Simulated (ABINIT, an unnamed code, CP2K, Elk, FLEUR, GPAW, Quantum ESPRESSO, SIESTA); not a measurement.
# One structure in several programs: SrCaI4 (P1, 6 atoms in the cell)

Self-consistent single point.

```
SrCaI4
1.0
    7.28074     0.00000     0.00000
    0.00000     4.66211     0.00000
   -0.03196     0.00000     8.10929
Sr Ca I
1 1 4
Cartesian
  0.00968   0.01438  -0.01371
 -0.00687   2.33148   4.04003
  1.72283  -0.00629   2.81541
  5.51978   0.01419   5.29335
  1.79095   2.33320   6.68599
  5.44521   2.30620   1.45214
```

All programs got the same cell, k-point mesh and kind of occupations (some realise fixed ones as a very narrow smearing) (in the unnamed code's words: kpoints.mp_grid.grid = 2 3 2; scf.occupations.method = fixed); potentials, basis and cutoffs are each program's usual ones.

```csv
code,model,pressure (GPa),largest force (eV/Å),gap on the mesh (eV),k-points,cutoff
Elk,"PBEsol, all-electron FP-LAPW, Elk's shipped species files, default APW+lo basis",–,–,3.721,12,rgkmax 7
Quantum ESPRESSO,"PBEsol, PseudoDojo standard norm-conserving (PBESOL) pseudopotentials",-0.91,0.242,3.650,8,70 Ry
ABINIT,"PBEsol, norm-conserving pseudopotentials (PseudoDojo nc-sr-04 PBEsol standard)",-0.91,0.242,3.650,8,70 Ry
unnamed code,"PBEsol, PAW files made with PBE",-0.90,0.241,3.652,8,default
CP2K,"PBEsol, GPW, DZVP-MOLOPT-SR-GTH basis, GTH-PBE potentials (GTH_POTENTIALS)",-0.63,0.147,3.665,8,grid 500 Ry
GPAW,"PBEsol, GPAW PAW datasets PBEsol (made by gpaw-setup)",-0.81,0.225,3.661,8,600 eV
SIESTA,"GGA PBEsol, numerical atomic orbitals DZP, PseudoDojo PBEsol standard norm-conserving potentials (rewritten from UPF to PSML)",-0.60,0.367,4.154,8,grid 300 Ry
FLEUR,"PBEsol, all-electron FLAPW (FLEUR), scalar-relativistic valence",–,0.234,3.656,8,Kmax 3.8 1/bohr
```

Size of the force on each atom (eV/Å): Sizes of forces hide their directions.

| code | Sr1 | Ca2 | I3 | I4 | I5 | I6 |
|---|---|---|---|---|---|---|
| Quantum ESPRESSO | 0.115 | 0.066 | 0.096 | 0.146 | 0.175 | 0.242 |
| ABINIT | 0.115 | 0.066 | 0.096 | 0.146 | 0.175 | 0.242 |
| unnamed code | 0.115 | 0.066 | 0.095 | 0.145 | 0.174 | 0.241 |
| CP2K | 0.127 | 0.075 | 0.070 | 0.041 | 0.077 | 0.147 |
| GPAW | 0.118 | 0.067 | 0.080 | 0.129 | 0.159 | 0.225 |
| SIESTA | 0.186 | 0.114 | 0.367 | 0.273 | 0.218 | 0.160 |
| FLEUR | 0.116 | 0.067 | 0.087 | 0.136 | 0.166 | 0.234 |

A dash marks a value that a program does not give, or that is left out as unsure.

Gaps are read on the mesh.

The spread over the programs that give each value: pressure within 0.31 GPa; largest force within 0.220 eV/Å; gap on the mesh within 0.504 eV.

The starting cell comes from a database of computed structures (which also holds hypothetical and non-ambient phases and stackings), without a prior relaxation at this level. Its atoms were displaced at random from the sites of space group no. 10. On the unnamed code's run: Spin-orbit coupling is off.

Problem. Why do the programs differ, and what cannot be compared?

Solution. Differences of this kind can come from the potentials, where these differ, and from what each basis and cutoff leave unconverged. The valence holds different numbers of electrons (Quantum ESPRESSO 48, ABINIT 48, the unnamed code 88, CP2K 48, GPAW 48, SIESTA 48, FLEUR 88). The zero of total energies and Fermi levels follows the potentials and each program's conventions, so they are not compared here. CP2K and SIESTA use small atom-centred bases, whose incompleteness enters pressures, forces and empty levels differently from a plane-wave cutoff. Elk and FLEUR treat all electrons, but the usual bases taken here (sphere radii, linearisation, local orbitals, empty states) were not tested for convergence, so the values are no reference for the others. The unnamed code's pressure is given at a fixed set of plane waves, as the other plane-wave codes print theirs. The programs reduce the same mesh by symmetry to different extents, which changes the work and not the result. In the gap, SIESTA (by 0.503) lies more than 0.12 eV from the median of the plane-wave programs. In the force vectors, CP2K (by 0.134) and SIESTA (by 0.443) lie more than 0.08 eV/Å from the median of the plane-wave programs.

Keys are those of the unnamed code.
